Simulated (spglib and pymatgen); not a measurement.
Total pair distribution g(r) of the ideal crystal, all pairs weighted alike, broadened by a Gaussian of σ = 0.08 Å:

| r (Å) | g(r) |
|---|---|
| 1.6 | 0.00 |
| 1.7 | 0.04 |
| 1.8 | 0.60 |
| 1.9 | 2.35 |
| 2.0 | 3.33 |
| 2.1 | 1.99 |
| 2.2 | 0.46 |
| 2.3 | 0.05 |
| 2.4 | 0.19 |
| 2.5 | 0.48 |
| 2.6 | 0.53 |
| 2.7 | 0.69 |
| 2.8 | 1.39 |
| 2.9 | 1.92 |
| 3.0 | 1.78 |
| 3.1 | 1.09 |
| 3.2 | 0.87 |
| 3.3 | 1.01 |
| 3.4 | 0.78 |
| 3.5 | 0.96 |
| 3.6 | 1.42 |
| 3.7 | 1.39 |
| 3.8 | 1.11 |
| 3.9 | 0.79 |
| 4.0 | 0.82 |
| 4.1 | 0.81 |
| 4.2 | 0.69 |
| 4.3 | 0.59 |
| 4.4 | 0.78 |
| 4.5 | 1.02 |
| 4.6 | 1.11 |
| 4.7 | 1.15 |
| 4.8 | 1.10 |
| 4.9 | 1.32 |
| 5.0 | 1.53 |
| 5.1 | 1.31 |
| 5.2 | 1.19 |
| 5.3 | 1.01 |
| 5.4 | 0.96 |
| 5.5 | 0.69 |
| 5.6 | 0.49 |
| 5.7 | 0.64 |
| 5.8 | 0.85 |
| 5.9 | 0.96 |
| 6.0 | 1.17 |

Question: Which structure gives this pair distribution?
A) Fe5Te6(ClO9)2, P-1 (No. 2), a = 4.9761 Å, b = 9.3619 Å, c = 10.6396 Å, α = 106.04°, β = 90.80°, γ = 104.02°
B) Sb3TeClO6, Cm (No. 8), a = 15.7908 Å, b = 4.1462 Å, c = 9.6593 Å, α = γ = 90.00°, β = 123.24°
C) NbTe4Cl4O, P-1 (No. 2), a = 8.1417 Å, b = 12.4918 Å, c = 12.9429 Å, α = 81.25°, β = 82.18°, γ = 78.72°

Answer: A, Fe5Te6(ClO9)2, P-1 (No. 2), a = 4.9761 Å, b = 9.3619 Å, c = 10.6396 Å, α = 106.04°, β = 90.80°, γ = 104.02°

Other candidates: Sb3TeClO6, DFT-relaxed, Materials Project mp-1219504; NbTe4Cl4O, DFT-relaxed, Materials Project mp-1204459.

The structure is the DFT-relaxed one (GGA, GGA+U or r2SCAN) of Materials Project entry mp-645953. Analysis: spglib and pymatgen, 0.01 Å.
